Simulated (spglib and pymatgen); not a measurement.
## CeZnIn: a form to analyse

CeZnIn: hexagonal, a = 4.7673 Å, b = 4.7673 Å, c = 7.3659 Å, α = 90.00°, β = 90.00°, γ = 120.00°.

Q: Compute d for (023) and (1 3 -1) and their interplanar angle.

A: d(023) = 1.580 Å, d(1 3 -1) = 1.131 Å, angle between normals 50.6°; both lie in the zone [-11 3 -2].

Q: Compute d for (122) and (1 1 -2) and their interplanar angle.

A: d(122) = 1.437 Å, d(1 1 -2) = 2.001 Å, angle between normals 56.8°; both lie in the zone [-6 4 -1].

Q: Compute d for (011) and (032) and their interplanar angle.

A: d(011) = 3.601 Å, d(032) = 1.289 Å, angle between normals 8.8°; both lie in the zone [-1 0 0].

The structure is the DFT-relaxed one (GGA, GGA+U or r2SCAN) of Materials Project entry mp-1006399. (spglib and pymatgen; tolerance 0.01 Å.)
